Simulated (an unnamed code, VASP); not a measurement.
# Cross-check of SnTe2 between VASP and the unnamed code, part 2 of 2

Wanted: the spread between two codes on one cell, functional and k mesh. The cell is taken from a series of runs on this material, whose earlier steps may have relaxed, scaled, displaced or heated it; both programs get it as it stands.

VASP 6.6.1 and the unnamed code.

So far. Step 3 (VASP: single point, PBEsol, pair 1): The run ends at a pressure of 0.09 GPa, with forces up to 0.18 eV/Å.

### Step 5. The unnamed code: single point, PBEsol, pair 2

Level of this step: the unnamed code beside VASP: Kohn-Sham DFT, plane waves, PBEsol (unnamed code).

With cell and atoms fixed, the geometry can't cause a difference; cores, projectors, grids and the points listed under the comparison can.

The cell is taken from a series of runs on this material, whose earlier steps may have relaxed, scaled, displaced or heated it; both programs get it as it stands.

input.yaml reads:

```yaml
crystal:
  lattice:
    - [3.716222453, 0.0, 0.0]
    - [1.8581112265, 9.6550291513, 0.0]
    - [0.0, 0.0, 32.5772407938]
  atoms:
    - { symbol: Sn, position: [0.8888888889, 0.2222222222, 0.3207760923] }
    - { symbol: Sn, position: [0.2222222222, 0.5555555556, 0.3061471677] }
    - { symbol: Sn, position: [0.5555555556, 0.8888888889, 0.2939650138] }
    - { symbol: Te, position: [0.4657518173, 0.0684963654, 0.3771645644] }
    - { symbol: Te, position: [0.770134259, 0.4597314821, 0.3754689693] }
    - { symbol: Te, position: [0.0974469798, 0.8051060404, 0.3642383165] }
    - { symbol: Te, position: [0.4231370716, 0.1537258569, 0.2465089434] }
    - { symbol: Te, position: [0.7854212966, 0.4291574068, 0.2448133483] }
    - { symbol: Te, position: [0.1247752424, 0.7504495151, 0.2335826955] }
  periodic: [true, true, false]
kpoints:
  mp_grid: { grid: [10, 10, 1] }
hamiltonian:
  xc: pbesol
scf:
  occupations: { method: methfessel_paxton, width: 0.15 }
output:
  forces: true
  stress: true
  eigenvalues: true
```

Run with:

```bash
dft run input.yaml --threads 8 --pin off --max-ram 14336MiB --backend cpu --events-out ev --progress --plain --runs-dir out
```

Numbers of over 12 decimals in the logs are rounded to 6 here.

Output:

```text
[...]
Crystal: 9 atoms, lattice volume = 1168.879 Å³
Basis set: ecut = 420 eV, 22923 PW (Γ), exchange–correlation on 50×144×450 points (8 copies of the dense FFT grid, shifted against one another)
Bands: 83, of which v1, the nominal top of the filled ones, is band 69 counted from 1 (68 counted from 0)
Symmetry: 2 space group operations
[...]
k-point 1: bands = [... 65 lower, -4.7109, -4.6557, -4.6552, -4.0653, -4.0364, -3.8084, -3.5839, -2.8345, ... 10 higher]
  k-point 2: bands = [... 65 lower, -4.9345, -4.5836, -4.5312, -4.1254, -4.0434, -3.8814, -3.6491, -2.7967, ... 10 higher]
  k-point 30: bands = [... 65 lower, -6.0920, -5.9994, -5.9611, -5.8248, -5.5428, -5.3150, -4.8308, -3.3442, ... 10 higher]
  ° read free of the cell's end (the report's vacuum.weakly_bound_levels)
[key lines of the parts left out:]
SCF converged after 7 iterations
Free energy (F): -59257.355771 eV
Fermi energy:    -4.812577 eV
P = ½ c Tr σ = 0.6883 N/m
```

Run time: 44 s. Hardware: 8 threads of Arm Neoverse V2, shared host.

### Step 6. VASP: single point, PBEsol, pair 2

The same cell, functional, mesh and smearing now go to VASP, with its own data sets.

INCAR reads:

```
SYSTEM = SnTe2
PREC = Accurate
ENCUT = 400
EDIFF = 1E-06
NELM = 120
ISMEAR = 1
SIGMA = 0.15
LREAL = .FALSE.
ALGO = Normal
GGA = PS
NBANDS = 48
LORBIT = 11
LWAVE = .FALSE.
LCHARG = .FALSE.
ISIF = 2
LDIPOL = .TRUE.
IDIPOL = 3
DIPOL = 0.5 0.5 0.307
LVHAR = .TRUE.
LASPH = .TRUE.
GGA_COMPAT = .FALSE.
NELMDL = -8
KPAR = 2
```

POSCAR reads:

```
SnTe2
1.0
    3.7162224530      0.0000000000      0.0000000000
    1.8581112265      9.6550291513      0.0000000000
    0.0000000000      0.0000000000     32.5772407938
Sn Te
3 6
Direct
    0.8888888889      0.2222222222      0.3207760923
    0.2222222222      0.5555555556      0.3061471677
    0.5555555556      0.8888888889      0.2939650138
    0.4657518173      0.0684963654      0.3771645644
    0.7701342590      0.4597314821      0.3754689693
    0.0974469798      0.8051060404      0.3642383165
    0.4231370716      0.1537258569      0.2465089434
    0.7854212966      0.4291574068      0.2448133483
    0.1247752424      0.7504495151      0.2335826955
```

KPOINTS reads:

```
Automatic mesh
0
Gamma
10 10 1
0 0 0
```

Potentials, in the order of the species: Sn_d and Te (PBE family, release 64).

Run with:

```bash
mpirun -np 2 vasp_std
```

Output:

```text
[banner, memory and clock lines left out]
running    2 mpi-ranks, on    1 nodes
[...]
[... a notice as in an earlier step ...]

 LDA part: xc-table for (Slater+PW92), standard interpolation
 POSCAR, INCAR and KPOINTS ok, starting setup
[...]
entering main loop
       N       E                     dE             d eps       ncg     rms          rms(c)
DAV:   1     0.545622951964E+03    0.54562E+03   -0.26603E+04  3656   0.999E+02
DAV:   2     0.276996300394E+02   -0.51792E+03   -0.50765E+03  3976   0.242E+02
DAV:   3    -0.306617721635E+02   -0.58361E+02   -0.57906E+02  3872   0.990E+01
DAV:   4    -0.330244701281E+02   -0.23627E+01   -0.23567E+01  3976   0.231E+01
[...]
DAV:  28    -0.328560271115E+02   -0.19369E-05   -0.13866E-08  2056   0.647E-04    0.711E-04
DAV:  29    -0.328560290982E+02   -0.19867E-05   -0.26409E-08  2112   0.694E-04    0.229E-04
DAV:  30    -0.328560295835E+02   -0.48530E-06    0.21671E-09  2040   0.328E-04
   1 F= -.32856030E+02 E0= -.32858663E+02  d E =0.789911E-02
```

Parts of OUTCAR (step 6):

```text
  Total        1.9336119      1.1873334      0.5587970      0.0000000     -0.0990460      0.0000000
  in kB        2.6503932      1.6274726      0.7659406      0.0000000     -0.1357620      0.0000000
  external PRESSURE =       1.6812688 kB  Pullay stress =       0.0000000 kB

 POSITION                                       TOTAL-FORCE (eV/Angst)
 -----------------------------------------------------------------------------------
      3.71622      2.14556     10.45000         0.000000     -0.163221      0.019057
      1.85811      5.36391      9.97343        -0.000000      0.091082      0.091957
      3.71622      8.58225      9.57657        -0.000000     -0.130691     -0.313893
      1.85811      0.66133     12.28698        -0.000000      0.214867      0.166600
      3.71622      4.43872     12.23174        -0.000000      0.015426      0.102581
      1.85811      7.77332     11.86588        -0.000000     -0.160444     -0.063647
      1.85811      1.48423      8.03058        -0.000000      0.004858      0.138239
      3.71622      4.14353      7.97534        -0.000000      0.028304     -0.190971
      1.85811      7.24561      7.60948        -0.000000      0.099819      0.050077
 -----------------------------------------------------------------------------------
    total drift:                                0.000113      0.000133     -0.000198

  FREE ENERGIE OF THE ION-ELECTRON SYSTEM (eV)
  ---------------------------------------------------
  free  energy   TOTEN  =       -32.8560295835 eV

  energy  without entropy=      -32.8639286899  energy(sigma->0) =      -32.85866262

[... 2 parts as in an earlier step ...]

[... 1 further part left out ...]
[key lines of the parts left out:]
E-fermi :  -2.1372
```

The run ends at a pressure of 0.17 GPa, with forces up to 0.34 eV/Å.

### Step 7. Side by side

What differs besides the data sets and the points named for the pairs above, as far as they apply: the data sets hold 138 valence electrons in the unnamed code (on its default PAW (the set named soft_2) files) and 78 in VASP. Total energies have different zeros and are not compared.

Forces (eV/Å; atoms numbered as in POSCAR):

```tsv
atom	unnamed code x, y, z	VASP x, y, z
Sn1	0.000, -0.162, 0.021	0.000, -0.163, 0.019
Sn2	0.000, 0.089, 0.090	0.000, 0.091, 0.092
Sn3	0.000, -0.134, -0.312	0.000, -0.131, -0.314
Te4	0.000, 0.214, 0.155	0.000, 0.215, 0.167
Te5	0.000, 0.012, 0.087	0.000, 0.015, 0.103
Te6	0.000, -0.156, -0.075	0.000, -0.160, -0.064
Te7	0.000, 0.004, 0.148	0.000, 0.005, 0.138
Te8	0.000, 0.030, -0.178	0.000, 0.028, -0.191
Te9	0.000, 0.101, 0.065	0.000, 0.100, 0.050
```

The forces differ by 6.2 meV/Å r.m.s., which is 5.5 % of the r.m.s. force of 0.113 eV/Å (both taken over all components). Where the cell holds vacuum, a pressure given here is an average over it and none of the material.

### Step 8. Outcome

- r.m.s. force difference (single point, PBEsol, pair 1): 6.1 meV/Å
- r.m.s. force difference (single point, PBEsol, pair 2): 6.2 meV/Å

In words: The r.m.s. force difference is 6.2 meV/Å (single point, PBEsol, pair 2), within the 12 meV/Å picked in this series as the mark of a large difference. The data sets hold unlike numbers of valence electrons (138 in the unnamed code and 78 in VASP), so part of the differences may come from the potentials. Such differences can come from data sets, numerical settings and the points named under the comparisons, not from the functional's error against experiment.

[Lines on the potential files, build, host, timing and source positions are cut from VASP's logs without a mark.]

[Logs are printed without paths, hosts, clocks, repeated set-up lines and the standing remarks that a program may print on its own settings, such as how far it seeks lower states.]

[Hosts, paths, dates, database ids (printed as entryN), source tags and the programs' standing remarks are cut or masked in the printed files.]

[VASP runs that did not converge can be left out without a line of their own.]
